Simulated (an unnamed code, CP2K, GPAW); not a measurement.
InAsF6 (P1, 8 atoms in the cell) computed with different codes at matched settings

Band-structure calculation.

```
CELL_PARAMETERS angstrom
      3.81934     2.20510     2.61994
     -3.81934     2.20510     2.61994
      0.00000    -4.41019     2.61994
ATOMIC_POSITIONS crystal
  In 0.00060 0.99774 0.00054
  As 0.49785 0.49884 0.50276
  F  0.29755 0.57855 0.22703
  F  0.70477 0.42076 0.77695
  F  0.21661 0.30106 0.57623
  F  0.78043 0.70410 0.42028
  F  0.58235 0.22436 0.29503
  F  0.41984 0.77460 0.70117
```

Shared settings, as the unnamed code writes them: kpoints.mp_grid.grid = 3 3 3; scf.occupations.method = fermi_dirac; scf.occupations.width = 0.02 eV. Potentials and cutoffs stand in the table.

```tsv
code	model	gap along the path (eV)	smallest direct gap (eV)	cutoff
GPAW	LDA (Perdew-Wang 92), GPAW PAW datasets LDA (gpaw-data 1.0.1)	3.34	3.48	950 eV
unnamed code	LDA (PW92), PAW files made with PBE	3.36	3.50	default
CP2K	LDA (Pade form), GPW, DZVP-MOLOPT-SR-GTH basis, GTH-PADE potentials (GTH_POTENTIALS)	3.28	3.41	grid 550 Ry
```

The spread over the programs that give each value: gap along the path within 0.08 eV; smallest direct gap within 0.09 eV.

CP2K uses small atom-centred bases, whose incompleteness enters pressures, forces and empty levels differently from a plane-wave cutoff.

The starting cell comes from a database of computed structures (which also holds hypothetical and non-ambient phases and stackings), without a prior relaxation at this level. Its atoms were displaced at random from the sites of space group no. 148.

Left out of this page: Quantum ESPRESSO (not drawn, or without a comparable value).

Keys are those of the unnamed code.
